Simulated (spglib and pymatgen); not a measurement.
Space group P2₁/m (No. 11); a = 6.797 Å, b = 3.841 Å, c = 7.328 Å, α = 90.00°, β = 107.75°, γ = 90.00°

| atom | site | symmetry | x | y | z |
|---|---|---|---|---|---|
| Nb | 2e | m | 0.8255 | 0.2500 | 0.0056 |
| Cu | 2e | m | 0.6078 | 0.2500 | 0.5911 |
| Te | 2e | m | 0.0100 | 0.2500 | 0.7123 |
| Te | 2e | m | 0.4951 | 0.2500 | 0.2061 |

**Question.** Expand the sites to the full conventional cell.

**Answer.** 8 atoms, in fractional coordinates:

```csv
atom,x,y,z
Nb,0.1745,0.7500,0.9944
Nb,0.8255,0.2500,0.0056
Cu,0.3922,0.7500,0.4089
Cu,0.6078,0.2500,0.5911
Te,0.0100,0.2500,0.7123
Te,0.9900,0.7500,0.2877
Te,0.4951,0.2500,0.2061
Te,0.5049,0.7500,0.7939
```

Coordinates from mp-31510 of the Materials Project (computed, not measured). By spglib and pymatgen, symprec 0.01 Å.
